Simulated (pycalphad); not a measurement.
An equivalent pycalphad script:

```python
from pycalphad import Database, equilibrium, calculate, variables as v
import numpy as np
db = Database('COST507.tdb')
comps = ['LI', 'AL', 'VA']
phases = ['AL2LI3', 'AL4LI9', 'ALLI', 'BCC_A2', 'FCC_A1', 'LIQUID']
eq = equilibrium(db, comps, phases, {v.X('AL'): 0.0054, v.T: np.arange(600, 299, -10), v.P: 101325, v.N: 1}, output=['HM', 'SM'])
```

Computed with pycalphad from the COST 507 light-alloy database (1999), at 1 atm. The data set is of 1999 and partly superseded. Amounts are mole fractions of atoms.

Results at three of the temperatures:

```
T = 570.00 K, P = 101325 Pa, N = 1 mol of atoms
G = -20270 J/mol, H = 10539 J/mol, S = 54.05 J/(mol K)  (SER reference)
chemical potentials (J/mol): Li -20030, Al -64584
phase             fraction      x(Li)      x(Al)
LIQUID              1.0000     0.9946     0.0054
```

```
T = 490.00 K, P = 101325 Pa, N = 1 mol of atoms
G = -16122 J/mol, H = 8148 J/mol, S = 49.53 J/(mol K)  (SER reference)
chemical potentials (J/mol): Li -15894, Al -58114
phase             fraction      x(Li)      x(Al)
LIQUID              1.0000     0.9946     0.0054
```

```
T = 470.00 K, P = 101325 Pa, N = 1 mol of atoms
G = -15144 J/mol, H = 7544 J/mol, S = 48.27 J/(mol K)  (SER reference)
chemical potentials (J/mol): Li -14919, Al -56550
phase             fraction      x(Li)      x(Al)
LIQUID              1.0000     0.9946     0.0054
```

Changes of the phase set, refined by bisection:

| T (K) | phases above | phases below |
|---|---|---|
| 450.8 | liquid | bcc + liquid |
| 447.9 | bcc + liquid | AL4LI9 + bcc |

Database names, with the compositions (at.%) that they take in these runs: AL4LI9: Li 69 Al 31.
